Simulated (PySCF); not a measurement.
Gas-phase reaction: 5 (CH3)3N = 5 (CH3)2NH + C3H4 (allene) + C2H6

Computed with PySCF (xtb for GFN2) and rigid-rotor harmonic-oscillator thermochemistry at 1 bar. † marks an energy on the PBE0/def2-TZVP geometry and frequencies; other levels use their own. MP2 freezes the core. 6-31G* has spherical d functions here. All species are closed-shell singlets. B3LYP is the form with VWN-RPA correlation. MP2 isn't extrapolated to the basis-set limit.

```json
[
 {"level": "B3LYP/6-31G*", "ΔH°(298 K), kJ": "169"},
 {"level": "B3LYP/def2-TZVP†", "ΔH°(298 K), kJ": "91"},
 {"level": "GFN2-xTB", "ΔH°(298 K), kJ": "(withheld)"},
 {"level": "HF/6-31G*", "ΔH°(298 K), kJ": "(withheld)"},
 {"level": "M06-2X/def2-TZVP†", "ΔH°(298 K), kJ": "(withheld)"},
 {"level": "MP2/def2-SVP†", "ΔH°(298 K), kJ": "201"},
 {"level": "MP2/def2-TZVPP†", "ΔH°(298 K), kJ": "(withheld)"},
 {"level": "PBE0/def2-QZVP†", "ΔH°(298 K), kJ": "139"},
 {"level": "PBE0/def2-SVP†", "ΔH°(298 K), kJ": "188"}
]
```

Q: What belongs in the gaps?

A: 
- GFN2-xTB, ΔH°(298 K), kJ: 356
- HF/6-31G*, ΔH°(298 K), kJ: 146
- M06-2X/def2-TZVP†, ΔH°(298 K), kJ: 165
- MP2/def2-TZVPP†, ΔH°(298 K), kJ: 176
